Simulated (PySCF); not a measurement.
Gas-phase reaction: 2 Al2O + 6 Cl2 = 4 AlCl3 + O2

Method: PySCF energies plus ideal-gas RRHO corrections (1 bar). 'Table' is the NASA 1993 thermochemical table (part measured, part estimated). After a fit of one offset per element over all species, the range-separated, M06-2X, PBE0/def2-QZVP and CCSD(T)/def2-TZVPP enthalpies, where run, lie to one side of the table for Al2O (-34 kJ/mol): a fault of the table's entry, another state or a shared error of the levels is possible; this was not checked at source. † marks an energy on the PBE0/def2-TZVP geometry and frequencies; other levels use their own. 6-31G* has spherical d functions here. Open shells (unrestricted): O2 (multiplicity 3); the rest are closed-shell singlets. B3LYP is the form with VWN-RPA correlation. The table's entry may be an old estimate for Al2O, AlCl3 (not checked at source).

```json
[
 {"level": "table", "ΔH°(298 K), kJ": "-2048.0"},
 {"level": "B3LYP/6-31G*", "ΔH°(298 K), kJ": "-2076.3"},
 {"level": "B3LYP/def2-TZVP†", "ΔH°(298 K), kJ": "…"},
 {"level": "HF/6-31G*", "ΔH°(298 K), kJ": "-2378.8"},
 {"level": "PBE0/def2-QZVP†", "ΔH°(298 K), kJ": "…"},
 {"level": "ωB97X-V/def2-TZVP†", "ΔH°(298 K), kJ": "…"}
]
```

Task: Some entries are withheld; supply them.

Result: 
- B3LYP/def2-TZVP†, ΔH°(298 K), kJ: -1988.8
- PBE0/def2-QZVP†, ΔH°(298 K), kJ: -2072.1
- ωB97X-V/def2-TZVP†, ΔH°(298 K), kJ: -2146.8
